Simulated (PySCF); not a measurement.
Gas-phase reaction: 3 Ga(CH3)2NH2 + 2 C3H6 (propylene) ⇌ 3 Ga(CH3)3 + 3 CH2NH

Method: PySCF energies plus ideal-gas RRHO corrections (1 bar). † marks an energy on the PBE0/def2-TZVP geometry and frequencies; other levels use their own. MP2 and CCSD(T) freeze the core. All species are closed-shell singlets. B3LYP is the form with VWN-RPA correlation. Ga: all electrons, no relativistic terms. Methyl groups turn as free rotors in Ga(CH3)2NH2, Ga(CH3)3. Ga(CH3)2NH2, CH2NH: computed as isolated molecules; such fragments, hydroxides, amides, oligomers or adducts are transient or little studied in the gas. MP2 isn't extrapolated to the basis-set limit; its ΔH°(298 K) is 345.2 kJ in def2-SVP and 352.4 kJ in def2-TZVPP. CCSD(T) isn't extrapolated to the basis-set limit. The harmonic model lacks anharmonicity and excited electronic states, which grow with temperature; levels with a mode under 35 cm⁻¹ are left out. Internal rotation in C3H6 (propylene) is treated as a harmonic vibration of one conformer, which makes the entropy rough.

```
level               ΔE electronic, kJ  ΔH°(298 K), kJ  ΔS°(298 K), J/K  ΔG°(800 K), kJ
------------------  -----------------  --------------  ---------------  --------------
B3LYP/def2-TZVP†                  339             314              153             199
BLYP/def2-TZVP†                   314             290              153             174
CCSD(T)/def2-SVP†                 348             323              153             208
MP2/def2-SVP†                     370             345              153             230
MP2/def2-TZVPP†                   377             352              153             237
PBE/def2-SVP                      353             329              153             214
r2SCAN/def2-TZVP†                 368             343              153             228
ωB97M-V/def2-TZVP†                354             329              153             214
```
ΔH° is lowest at BLYP/def2-TZVP† and highest at MP2/def2-TZVPP†. No reference value is set beside these.
